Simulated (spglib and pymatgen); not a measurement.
Space group Cmm2 (No. 35); a = 10.977 Å, b = 11.186 Å, c = 5.184 Å, α = 90.00°, β = 90.00°, γ = 90.00°

```csv
atom,site,symmetry,x,y,z
Ca,4d,.m.,0.3405,0.0000,0.5168
Pr,4e,m..,0.0000,0.1637,0.4914
Al,4d,.m.,0.1459,0.0000,0.9604
Al,4e,m..,0.0000,0.3591,0.0418
Al,4c,..2,0.2500,0.2500,0.9945
O,4d,.m.,0.1384,0.0000,0.2976
O,4e,m..,0.0000,0.3563,0.7056
O,2b,mm2,0.0000,0.5000,0.1897
O,2a,mm2,0.0000,0.0000,0.8145
O,8f,1,0.2114,0.1251,0.8012
O,8f,1,0.1239,0.2840,0.1937
```

List the strongest reflections for Cu Kα1 radiation (λ = 1.54056 Å).

Simulated powder pattern, Cu Kα1, λ = 1.54056 Å (kinematic, ideal powder, no thermal factors, no anomalous dispersion; the 30 strongest lines at most, above 1 %, up to 2θ = 90°):

```json
[
 {"2θ (°)": "11.28", "d (Å)": "7.835", "I/Imax (%)": "30", "hkl": "(110)"},
 {"2θ (°)": "16.14", "d (Å)": "5.488", "I/Imax (%)": "40", "hkl": "(200)"},
 {"2θ (°)": "17.09", "d (Å)": "5.184", "I/Imax (%)": "16", "hkl": "(001)"},
 {"2θ (°)": "20.53", "d (Å)": "4.323", "I/Imax (%)": "17", "hkl": "(111)"},
 {"2θ (°)": "22.68", "d (Å)": "3.917", "I/Imax (%)": "9.1", "hkl": "(220)"},
 {"2θ (°)": "23.59", "d (Å)": "3.769", "I/Imax (%)": "48", "hkl": "(201)"},
 {"2θ (°)": "25.20", "d (Å)": "3.530", "I/Imax (%)": "15", "hkl": "(130)"},
 {"2θ (°)": "28.54", "d (Å)": "3.125", "I/Imax (%)": "35", "hkl": "(221)"},
 {"2θ (°)": "30.61", "d (Å)": "2.918", "I/Imax (%)": "100", "hkl": "(131)"},
 {"2θ (°)": "30.94", "d (Å)": "2.888", "I/Imax (%)": "57", "hkl": "(311)"},
 {"2θ (°)": "32.60", "d (Å)": "2.744", "I/Imax (%)": "12", "hkl": "(400)"},
 {"2θ (°)": "34.31", "d (Å)": "2.612", "I/Imax (%)": "8.8", "hkl": "(330)"},
 {"2θ (°)": "34.58", "d (Å)": "2.592", "I/Imax (%)": "12", "hkl": "(002)"},
 {"2θ (°)": "36.02", "d (Å)": "2.492", "I/Imax (%)": "13", "hkl": "(240)"},
 {"2θ (°)": "36.44", "d (Å)": "2.464", "I/Imax (%)": "12", "hkl": "(420)"},
 {"2θ (°)": "36.48", "d (Å)": "2.461", "I/Imax (%)": "9.3", "hkl": "(112)"},
 {"2θ (°)": "38.37", "d (Å)": "2.344", "I/Imax (%)": "9.2", "hkl": "(202)"},
 {"2θ (°)": "38.57", "d (Å)": "2.332", "I/Imax (%)": "20", "hkl": "(331)"},
 {"2θ (°)": "43.27", "d (Å)": "2.089", "I/Imax (%)": "23", "hkl": "(132)"},
 {"2θ (°)": "43.51", "d (Å)": "2.078", "I/Imax (%)": "10", "hkl": "(312)"},
 {"2θ (°)": "46.32", "d (Å)": "1.959", "I/Imax (%)": "12", "hkl": "(440)"},
 {"2θ (°)": "48.05", "d (Å)": "1.892", "I/Imax (%)": "8.8", "hkl": "(530)"},
 {"2θ (°)": "48.81", "d (Å)": "1.864", "I/Imax (%)": "8.8", "hkl": "(060)"},
 {"2θ (°)": "49.80", "d (Å)": "1.829", "I/Imax (%)": "8.6", "hkl": "(600)"},
 {"2θ (°)": "50.79", "d (Å)": "1.796", "I/Imax (%)": "17", "hkl": "(242)"},
 {"2θ (°)": "51.11", "d (Å)": "1.786", "I/Imax (%)": "16", "hkl": "(422)"},
 {"2θ (°)": "51.37", "d (Å)": "1.777", "I/Imax (%)": "15", "hkl": "(531)"},
 {"2θ (°)": "51.74", "d (Å)": "1.765", "I/Imax (%)": "9.2", "hkl": "(260)"},
 {"2θ (°)": "59.51", "d (Å)": "1.552", "I/Imax (%)": "15", "hkl": "(133)"},
 {"2θ (°)": "67.18", "d (Å)": "1.392", "I/Imax (%)": "13", "hkl": "(731)"}
]
```

The structure is the DFT-relaxed one (GGA, GGA+U or r2SCAN) of Materials Project entry mp-1227113. By spglib and pymatgen, symprec 0.01 Å.
